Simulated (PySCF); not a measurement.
Gas-phase reaction: 3 B₂O₂ + 2 NF₃ + 4 O ⇌ 2 B₃O₃F₃ + 2 NO₂

Method: PySCF energies plus ideal-gas RRHO corrections (1 bar). The comparison is the NASA 1993 polynomial table, which mixes measured and estimated data. After a fit of one offset per element over all species, the range-separated, M06-2X, PBE0/def2-QZVP and CCSD(T)/def2-TZVPP enthalpies, where run, lie to one side of the table for NF₃ (-20 kJ/mol), B₃O₃F₃ (-22 kJ/mol): a fault of the table's entry, another state or a shared error of the levels is possible; this was not checked at source. † marks an energy on the PBE0/def2-TZVP geometry and frequencies. Open shells (unrestricted): O (multiplicity 3), NO₂ (multiplicity 2); the rest are closed-shell singlets. Spin-orbit splitting is ignored; it lowers the true energy and changes the entropy of O. The table's entry may be an old estimate for B₂O₂, B₃O₃F₃ (not checked at source).

ωB97M-V/def2-TZVP† gives ΔH°(298 K) = -4031.8 kJ.

What does LDA/def2-TZVP† give, and where does the table lie?

LDA/def2-TZVP†: -4631.3 kJ. Table: -4027.1 kJ.
